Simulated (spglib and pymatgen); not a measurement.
```cif
data_H16Hf4V8
_chemical_formula_sum 'Hf4 V8 H16'
_space_group_name_H-M_alt 'I41/a :1'
_space_group_IT_number 88
_space_group_name_Hall 'I 4bw -1bw'
_cell_length_a 5.38855
_cell_length_b 5.38855
_cell_length_c 7.80299
_cell_angle_alpha 90.000
_cell_angle_beta 90.000
_cell_angle_gamma 90.000
loop_
_space_group_symop_operation_xyz
  'x, y, z'
  '-y, x+1/2, z+1/4'
  '-x+1/2, -y+1/2, z+1/2'
  'y+1/2, -x, z+3/4'
  '-x, -y+1/2, -z+1/4'
  'y, -x, -z'
  'x+1/2, y, -z+3/4'
  '-y+1/2, x+1/2, -z+1/2'
  'x+1/2, y+1/2, z+1/2'
  '-y+1/2, x, z+3/4'
  '-x, -y, z'
  'y, -x+1/2, z+1/4'
  '-x+1/2, -y, -z+3/4'
  'y+1/2, -x+1/2, -z+1/2'
  'x, y+1/2, -z+1/4'
  '-y, x, -z'
loop_
_atom_site_label
_atom_site_type_symbol
_atom_site_symmetry_multiplicity
_atom_site_Wyckoff_symbol
_atom_site_fract_x
_atom_site_fract_y
_atom_site_fract_z
_atom_site_occupancy
Hf1 Hf 4 b 0.00000 0.00000 0.50000 1
V1 V 8 c 0.00000 0.25000 0.12500 1
H1 H 16 f 0.31813 0.18118 0.06147 1
```

Question: What layers does a cut along (100) meet, and what is the surface unit cell?

Answer: Surface mesh 5.389 Å × 7.803 Å, angle 90.0°, area 42.05 Å². The stacking repeats (up to a lateral shift) every 2.694 Å. Layers (atoms within 0.1 Å grouped), per mesh:

```tsv
layer	height (Å)	atoms	gap to next (Å)
1	0.00	Hf2 V2	0.98
2	0.98	H4	0.37
3	1.35	V2	0.37
4	1.72	H4	0.98
```

Coordinates from mp-976724 of the Materials Project (computed, not measured). Worked out with spglib and pymatgen to 0.01 Å.
